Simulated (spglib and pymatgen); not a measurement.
The cell below is in an arbitrary setting: basis, origin, orientation and order of atoms are not standard.

```xyz
5
Lattice="3.8491 3.8491 0.0000 3.8491 3.8491 -3.8491 0.0000 3.8491 -3.8491" Properties=species:S:1:pos:R:3 pbc="T T T"
Fe     4.1203     4.3494    -2.6470
Fe     6.0448     8.1984    -4.5715
Fe     4.1203     6.2739    -4.5715
N      4.1203     4.3494    -0.7224
Pt     6.0448     6.2739    -2.6470
```

Question: Reduce this cell to its standard setting and name the space group.

Answer: Cubic, point group m-3m, Pearson symbol cP5, anti-perovskite structure; the primitive cell holds 5 atoms. Sites, in one of the equivalent choices of origin:

Space group Pm-3m (No. 221); a = b = c = 3.849 Å, α = β = γ = 90.00°

| atom | site | symmetry | x | y | z |
|---|---|---|---|---|---|
| Fe | 3c | 4/mm.m | 0.0000 | 0.5000 | 0.5000 |
| Pt | 1a | m-3m | 0.0000 | 0.0000 | 0.0000 |
| N | 1b | m-3m | 0.5000 | 0.5000 | 0.5000 |

Coordinates from mp-579496 of the Materials Project (computed, not measured). Analysis: spglib and pymatgen, 0.01 Å.
